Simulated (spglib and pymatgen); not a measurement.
**ZrCuH$_{8}$(O$_{2}$F$_{3}$)$_{2}$ in P2₁/c**

Space group P2₁/c (No. 14); a = 5.8021 Å, b = 10.0321 Å, c = 7.6341 Å, α = γ = 90.00°, β = 102.10°

| atom | site | symmetry | x | y | z |
|---|---|---|---|---|---|
| Zr | 2d | -1 | 0.5000 | 0.0000 | 0.5000 |
| Cu | 2a | -1 | 0.0000 | 0.0000 | 0.0000 |
| H | 4e | 1 | 0.7840 | 0.1442 | 0.2070 |
| H | 4e | 1 | 0.7857 | 0.2209 | 0.0264 |
| H | 4e | 1 | 0.2421 | 0.3635 | 0.3149 |
| H | 4e | 1 | 0.2419 | 0.2099 | 0.0008 |
| O | 4e | 1 | 0.2430 | 0.3788 | 0.4428 |
| O | 4e | 1 | 0.8754 | 0.1567 | 0.1123 |
| F | 4e | 1 | 0.7501 | 0.4649 | 0.2207 |
| F | 4e | 1 | 0.2884 | 0.3638 | 0.0926 |
| F | 4e | 1 | 0.3540 | 0.6510 | 0.1222 |

**Question.** How many optical modes are there at Γ, of which symmetry, and which show in IR and Raman spectra?

**Answer.** Point group 2/m, 40 atoms in the primitive cell, 120 modes. Γ = 27Ag + 27Bg + 33Au + 33Bu. Acoustic: Au + 2Bu. IR active: 32Au + 31Bu. Raman active: 27Ag + 27Bg. Silent: none. (Labels as in phonopy's character tables, standard setting.)

The structure is the DFT-relaxed one (GGA, GGA+U or r2SCAN) of Materials Project entry mp-720299. Worked out with spglib and pymatgen to 0.01 Å.
